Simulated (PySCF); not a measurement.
Gas-phase reaction: (HBO2)3 = B(OH)3 + B2O3

Computed with PySCF and rigid-rotor harmonic-oscillator thermochemistry at 1 bar. S°(298 K) at PBE0/def2-TZVP differs from the NASA 1993 table for (HBO2)3 (+10 J/mol/K); whether the harmonic model or the table's entry is off was not settled. † marks an energy on the PBE0/def2-TZVP geometry and frequencies. MP2 freezes the core. All species are closed-shell singlets. B3LYP is the form with VWN-RPA correlation. MP2 isn't extrapolated to the basis-set limit; its ΔH°(298 K) is 397.6 kJ in def2-SVP and 404.4 kJ in def2-TZVPP. The harmonic model lacks anharmonicity and excited electronic states, which grow with temperature; levels with a mode under 35 cm⁻¹ are left out. Internal rotation in (HBO2)3, B(OH)3 is treated as a harmonic vibration of one conformer, which makes the entropy rough. Soft modes under 120 cm⁻¹ make the harmonic entropy rough for B2O3.

ΔH° and ΔS° at 298 K: B3LYP/def2-TZVP† 379 kJ, 198 J/K; HF/def2-TZVP† 432 kJ, 198 J/K; M06-2X/def2-TZVP† 438 kJ, 198 J/K; MP2/def2-TZVPP† 404 kJ, 198 J/K; ωB97M-V/def2-TZVP† 421 kJ, 198 J/K.

Question: With the heat capacities included, give log10 K (1 bar) at 600, 800, 1200, 1600, 1800 K from B3LYP/def2-TZVP†, HF/def2-TZVP†, M06-2X/def2-TZVP†, MP2/def2-TZVPP†, ωB97M-V/def2-TZVP†.

Answer: 
```json
[
 {"T (K)": "600", "B3LYP/def2-TZVP†": "-22.7", "HF/def2-TZVP†": "-27.3", "M06-2X/def2-TZVP†": "-27.8", "MP2/def2-TZVPP†": "-24.9", "ωB97M-V/def2-TZVP†": "-26.3"},
 {"T (K)": "800", "B3LYP/def2-TZVP†": "-14.4", "HF/def2-TZVP†": "-17.9", "M06-2X/def2-TZVP†": "-18.3", "MP2/def2-TZVPP†": "-16.1", "ωB97M-V/def2-TZVP†": "-17.2"},
 {"T (K)": "1200", "B3LYP/def2-TZVP†": "-6.3", "HF/def2-TZVP†": "-8.6", "M06-2X/def2-TZVP†": "-8.8", "MP2/def2-TZVPP†": "-7.4", "ωB97M-V/def2-TZVP†": "-8.1"},
 {"T (K)": "1600", "B3LYP/def2-TZVP†": "-2.3", "HF/def2-TZVP†": "-4.0", "M06-2X/def2-TZVP†": "-4.2", "MP2/def2-TZVPP†": "-3.1", "ωB97M-V/def2-TZVP†": "-3.7"},
 {"T (K)": "1800", "B3LYP/def2-TZVP†": "-1.0", "HF/def2-TZVP†": "-2.5", "M06-2X/def2-TZVP†": "-2.7", "MP2/def2-TZVPP†": "-1.7", "ωB97M-V/def2-TZVP†": "-2.2"}
]
```
